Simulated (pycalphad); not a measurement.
All values are pycalphad results on the COST 507 light-alloy database (1999) (1 atm), not direct measurements. The data set is of 1999 and partly superseded. Amounts are mole fractions of atoms.

Problem. Give the equilibrium state of Cu-62.53Cr (wt.%) at 627 °C.

Solution. bcc, fraction 0.671, with >99.99 Cr wt.%; fcc, fraction 0.329, with 0.01 Cr wt.%.

Problem. Give the equilibrium state of Cu-62.53Cr (wt.%) at 1627 °C.

Solution. liquid, fraction 0.889, with 58.2 Cr wt.%; bcc, fraction 0.111, with >99.99 Cr wt.%.
